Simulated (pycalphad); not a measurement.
An equivalent pycalphad script:

```python
from pycalphad import Database, equilibrium, calculate, variables as v
import numpy as np
db = Database('COST507.tdb')
comps = ['ZN', 'SN', 'VA']
phases = ['BCT_A5', 'HCP_ZN', 'LIQUID']
eq = equilibrium(db, comps, phases, {v.X('SN'): 0.926, v.T: np.arange(900, 299, -25), v.P: 101325, v.N: 1}, output=['HM', 'SM'])
```

Source of the numbers: pycalphad with the COST 507 light-alloy database (1999); pressure 1 atm. The database dates from 1999; later assessments differ in places, in temperatures and in the compounds included. Amounts are mole fractions of atoms.

Results at three of the temperatures:

```
T = 575.00 K, P = 101325 Pa, N = 1 mol of atoms
G = -33525 J/mol, H = 15710 J/mol, S = 85.63 J/(mol K)  (SER reference)
chemical potentials (J/mol): Zn -32559, Sn -33602
phase             fraction      x(Zn)      x(Sn)
LIQUID              1.0000     0.0740     0.9260
```

```
T = 475.00 K, P = 101325 Pa, N = 1 mol of atoms
G = -25262 J/mol, H = 10009 J/mol, S = 74.25 J/(mol K)  (SER reference)
chemical potentials (J/mol): Zn -21399, Sn -25571
phase             fraction      x(Zn)      x(Sn)
LIQUID              0.6003     0.1197     0.8803
BCT_A5              0.3997     0.0053     0.9947
```

```
T = 325.00 K, P = 101325 Pa, N = 1 mol of atoms
G = -16440 J/mol, H = 743 J/mol, S = 52.87 J/(mol K)  (SER reference)
chemical potentials (J/mol): Zn -13560, Sn -16670
phase             fraction      x(Zn)      x(Sn)
BCT_A5              0.9278     0.0019     0.9981
HCP_ZN              0.0722     1.0000   6.46e-06
```

Changes of the phase set, refined by bisection:

```tsv
T (°C)	phases above	phases below
212.4	liquid	bct (Sn) + liquid
198.6	bct (Sn) + liquid	bct (Sn) + hcp (Zn)
```

HCP_ZN is hcp (Zn); BCT_A5 is bct (Sn).
